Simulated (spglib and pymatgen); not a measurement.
## Cr$_{3}$C: a form to analyse

An unreduced description of a crystal follows.

```
CELL_PARAMETERS angstrom
      0.81848    -7.89520    -0.68674
     -5.94666    -2.99292    -6.78939
     -0.01421    -5.14662    -4.11855
ATOMIC_POSITIONS crystal
  C  0.42646 0.12985 0.53047
  C  0.03210 0.87673 0.67795
  C  0.17334 0.37673 0.03671
  C  0.28522 0.62985 0.17171
  Cr 0.21608 0.82933 0.84793
  Cr 0.89456 0.32933 0.05633
  Cr 0.21608 0.82933 0.23481
  Cr 0.85877 0.97728 0.25073
  Cr 0.89456 0.32933 0.66945
  Cr 0.91079 0.52930 0.14669
  Cr 0.56400 0.67725 0.15209
  Cr 0.24248 0.17725 0.36049
  Cr 0.24248 0.17725 0.97361
  Cr 0.59979 0.02930 0.95769
  Cr 0.54777 0.47728 0.06173
  Cr 0.56400 0.67725 0.53897
```

Question: Find the space group, the conventional cell and the occupied Wyckoff positions.

Answer: Orthorhombic, point group mmm, Pearson symbol oP16; the primitive cell holds 16 atoms. Sites, in one of the equivalent choices of origin:

Space group Pnma (No. 62); a = 5.190 Å, b = 6.592 Å, c = 4.475 Å, α = β = γ = 90.00°

```tsv
atom	site	symmetry	x	y	z
Cr	8d	1	0.1740	0.5566	0.3392
Cr	4c	.m.	0.4740	0.2500	0.3445
C	4c	.m.	0.1266	0.2500	0.5706
```

The structure is the DFT-relaxed one (GGA, GGA+U or r2SCAN) of Materials Project entry mp-1189286. Analysis: spglib and pymatgen, 0.01 Å.
